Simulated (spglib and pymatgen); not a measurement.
Simulated powder pattern, Cu Kα1, λ = 1.54056 Å (kinematic, ideal powder, no thermal factors, no anomalous dispersion; the 14 strongest lines at most, above 1 %, up to 2θ = 90°):

| 2θ (°) | I/Imax (%) |
|---|---|
| 23.63 | 7.8 |
| 27.35 | 12 |
| 30.65 | 100 |
| 36.45 | 62 |
| 43.90 | 6.3 |
| 46.16 | 8.3 |
| 48.34 | 18 |
| 50.45 | 30 |
| 62.02 | 22 |
| 63.82 | 12 |
| 65.59 | 14 |
| 70.77 | 6.9 |
| 75.78 | 15 |
| 82.31 | 6.6 |

Problem. Pick the candidate that matches the pattern.
(A) La4As3, I-43d (No. 220), a = b = c = 9.2162 Å, α = β = γ = 90.00°
(B) AlAs, F-43m (No. 216), a = b = c = 5.6758 Å, α = β = γ = 90.00°
(C) LaCl3, P6₃/m (No. 176), a = b = 7.5440 Å, c = 4.3717 Å, α = β = 90.00°, γ = 120.00°
(D) LaRh, Cmcm (No. 63), a = 3.9652 Å, b = 11.4845 Å, c = 4.1476 Å, α = β = γ = 90.00°

Solution. A, La4As3, I-43d (No. 220), a = b = c = 9.2162 Å, α = β = γ = 90.00°

Other candidates: LaCl3, DFT-relaxed, Materials Project mp-22896; LaRh, DFT-relaxed, Materials Project mp-1002107; AlAs, DFT-relaxed, Materials Project mp-2172.

Structure: Materials Project mp-568959, relaxed with DFT. By spglib and pymatgen, symprec 0.01 Å.
